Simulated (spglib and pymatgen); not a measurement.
LaCoCu₁₂ in Fm-3c

Space group Fm-3c (No. 226); a = b = c = 11.5297 Å, α = β = γ = 90.00°

```
atom  site  symmetry       x       y       z
----  ----  --------  ------  ------  ------
La      8a       432  0.2500  0.2500  0.2500
Co      8b      m-3.  0.0000  0.0000  0.0000
Cu     96i       m..  0.0000  0.1170  0.1791
```

Q: What layers does a cut along (111) meet, and what is the surface unit cell?

A: Surface mesh 8.153 Å × 8.153 Å, angle 120.0°, area 57.56 Å². The stacking repeats (up to a lateral shift) every 6.657 Å. Layers (atoms within 0.1 Å grouped), per mesh:

```tsv
layer	height (Å)	atoms	gap to next (Å)
1	0.00	Cu3	0.31
2	0.31	La	0.31
3	0.61	Cu3	0.94
4	1.56	Cu3	0.41
5	1.97	Co	0.41
6	2.38	Cu3	0.94
7	3.33	Cu3	0.31
8	3.63	La	0.31
9	3.94	Cu3	0.94
10	4.89	Cu3	0.41
11	5.30	Co	0.41
12	5.71	Cu3	0.94
```

Coordinates from mp-13486 of the Materials Project (computed, not measured). By spglib and pymatgen, symprec 0.01 Å.
